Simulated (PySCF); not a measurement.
C₂H₂ (SMILES [C]=C), singlet, geometry from GFN2-xTB, with bond 2-1 at 1.8 times its length; CASSCF(2,3)+NEVPT2/cc-pVDZ (PySCF).

Here is a job for PySCF.
```python
from pyscf import gto, scf, mcscf, mrpt
import numpy

mol = gto.Mole()
mol.atom = '''
    C    -0.420411    0.048411    0.192047
    C     1.668956   -0.192183   -0.762392
    H    -0.633152    0.740701    0.994691
    H    -1.286474   -0.519653   -0.117792
'''
mol.basis = 'cc-pvdz'
mol.charge = 0
mol.spin = 0
mol.verbose = 4
mol.build()

mf = scf.RHF(mol)
mf.kernel()
mc = mcscf.CASSCF(mf, 3, 2)
mc.fix_spin_(ss=0.0)
mc.kernel()
occ = numpy.linalg.eigvalsh(mc.fcisolver.make_rdm1(mc.ci, mc.ncas, mc.nelecas))[::-1]
ss = mc.fcisolver.spin_square(mc.ci, mc.ncas, mc.nelecas)[0]
print('natural occupations', occ.round(4), ' <S^2>', round(ss, 4))
e2 = mrpt.NEVPT(mc).kernel()
print('E(NEVPT2) = %.10f' % (mc.e_tot + e2))
```

Output, abridged:

```
PySCF version 2.14.0

[INPUT] verbose = 4
[INPUT] num. atoms = 4
[INPUT] num. electrons = 14
[INPUT] charge = 0
[INPUT] spin (= nelec alpha-beta = 2S) = 0
[INPUT] symmetry False subgroup None
[INPUT] Mole.unit = angstrom
[INPUT] Symbol           X                Y                Z      unit          X                Y                Z       unit  Magmom
[...]
nuclear repulsion = 16.5026025407676
number of shells = 16
number of NR pGTOs = 66
number of NR cGTOs = 38
basis = cc-pvdz
ecp = {}

******** <class 'pyscf.scf.hf.RHF'> ********
method = RHF
initial guess = minao
damping factor = 0
level_shift factor = 0
DIIS = <class 'pyscf.scf.diis.CDIIS'>
diis_start_cycle = 1
diis_space = 8
diis_damp = 0
SCF conv_tol = 1e-09
SCF conv_tol_grad = None
SCF max_cycles = 50
direct_scf = True
direct_scf_tol = 1e-13
Set gradient conv threshold to 3.16228e-05
Initial guess from minao.
init E= -75.9695872331663
[...]
cycle= 1 E= -76.1666884510796  delta_E= -0.197  |g|= 0.705  |ddm|= 1.73
[...]
cycle= 2 E= -75.6178579964839  delta_E= 0.549  |g|= 1.51  |ddm|= 1.91
[...]
cycle= 3 E= -76.424685105471  delta_E= -0.807  |g|= 0.323  |ddm|=    1
[...]
cycle= 4 E= -76.4570317529225  delta_E= -0.0323  |g|= 0.153  |ddm|= 0.175
[...]
cycle= 5 E= -76.4704964109958  delta_E= -0.0135  |g|= 0.0859  |ddm|= 0.174
[...]
cycle= 6 E= -76.4772426523161  delta_E= -0.00675  |g|= 0.0791  |ddm|= 0.125
[...]
cycle= 7 E= -76.5032627321986  delta_E= -0.026  |g|= 0.0332  |ddm|= 0.676
[...]
cycle= 8 E= -76.4999868132974  delta_E= 0.00328  |g|= 0.0457  |ddm|= 0.159
[...]
cycle= 9 E= -76.5037011267801  delta_E= -0.00371  |g|= 0.0219  |ddm|= 0.372
[...]
cycle= 10 E= -76.5043374432156  delta_E= -0.000636  |g|= 0.000737  |ddm|= 0.0973
[...]
cycle= 11 E= -76.5043382827883  delta_E= -8.4e-07  |g|= 0.000288  |ddm|= 0.0037
[...]
cycle= 12 E= -76.5043383473129  delta_E= -6.45e-08  |g|= 6.99e-05  |ddm|= 0.000702
[...]
cycle= 13 E= -76.5043383491373  delta_E= -1.82e-09  |g|= 8.82e-06  |ddm|= 0.000148
[...]
cycle= 14 E= -76.5043383492592  delta_E= -1.22e-10  |g|= 4.24e-06  |ddm|= 2.68e-05
[...]
Extra cycle  E= -76.5043383492763  delta_E= -1.71e-11  |g|= 2.33e-06  |ddm|= 7.38e-06
converged SCF energy = -76.5043383492763

******** <class 'pyscf.mcscf.mc1step.CASSCF'> ********
CAS (1e+1e, 3o), ncore = 6, nvir = 29
max_cycle_macro = 50
max_cycle_micro = 4
conv_tol = 1e-07
conv_tol_grad = None
orbital rotation max_stepsize = 0.02
orbital rotation threshold for CI restart = 0.01
augmented hessian ah_max_cycle = 30
[...]
CASCI E = -76.5057040414718  S^2 = 0.0000000
CASSCF energy = -76.5313043267131
CASCI E = -76.5313043267131  E(CI) = -1.12140188342262  S^2 = 0.0000000
[...]
root = 0
Natural occ [1.50125882 0.47738537 0.02135581]
Natural orbital (expansion on meta-Lowdin AOs) in CAS space
               #1        #2        #3
0 C 1s          -0.00000  -0.00000  -0.00000
0 C 2s          -0.00000   0.00000  -0.00000
0 C 3s           0.00000   0.00000  -0.00000
0 C 2px         -0.06141   0.00801  -0.14609
0 C 2py          0.19347   0.01650   0.45994
0 C 2pz         -0.18321   0.01336  -0.43576
0 C 3px         -0.01323   0.00994  -0.04529
0 C 3py          0.04161   0.01942   0.14199
0 C 3pz         -0.03945   0.01686  -0.13494
0 C 3dxy         0.00655   0.00838   0.02746
0 C 3dyz        -0.00219  -0.00497  -0.00920
0 C 3dz^2        0.00476  -0.00619   0.01996
0 C 3dxz        -0.00509   0.00572  -0.02136
0 C 3dx2-y2     -0.00129   0.00563  -0.00542
1 C 1s           0.00000   0.00000   0.00000
1 C 2s           0.00000   0.00000   0.00000
1 C 3s           0.00000  -0.00000   0.00000
1 C 2px         -0.21544   0.35921   0.05918
1 C 2py          0.67469   0.69545  -0.18670
1 C 2pz         -0.64169   0.61103   0.17663
1 C 3px         -0.02038   0.03597  -0.15338
1 C 3py          0.06390   0.06977   0.47990
1 C 3pz         -0.06072   0.06114  -0.45674
1 C 3dxy        -0.00596  -0.00516  -0.03672
1 C 3dyz         0.00200   0.00306   0.01229
1 C 3dz^2       -0.00431   0.00378  -0.02668
1 C 3dxz         0.00462  -0.00349   0.02855
1 C 3dx2-y2      0.00117  -0.00345   0.00725
2 H 1s           0.00007  -0.03503   0.00015
2 H 2s          -0.00001   0.00330  -0.00005
2 H 2px         -0.00076   0.00048  -0.00005
2 H 2py          0.00237   0.00295   0.00016
2 H 2pz         -0.00225   0.00294  -0.00022
3 H 1s          -0.00007   0.03503  -0.00015
3 H 2s           0.00001  -0.00330   0.00005
3 H 2px         -0.00076   0.00244  -0.00010
3 H 2py          0.00237   0.00272   0.00017
3 H 2pz         -0.00225   0.00204  -0.00020
<CAS-nat-orb|mo-hf>  7      7        0.99931246
<CAS-nat-orb|mo-hf>  8      9        0.98686856
<CAS-nat-orb|mo-hf>  9      8        0.70574354
<CAS-nat-orb|mo-hf>  9      15      -0.46747067
<CAS-nat-orb|mo-hf>  9      17       0.52904764
Sr    (-1)',   E = 0.00000000002521
Si    (+1)',   E = -0.00003453546238
Sijrs (0)  ,   E = -0.12044492104162
Sijr  (+1) ,   E = -0.00914848697521
Srsi  (-1) ,   E = -0.01948713991786
Srs   (-2) ,   E = -0.00373628746842
Sij   (+2) ,   E = -0.00290786778916
Sir   (0)' ,   E = -0.03350333630818
Nevpt2 Energy = -0.189262574937621
E(NEVPT2) = -76.7205669017
```
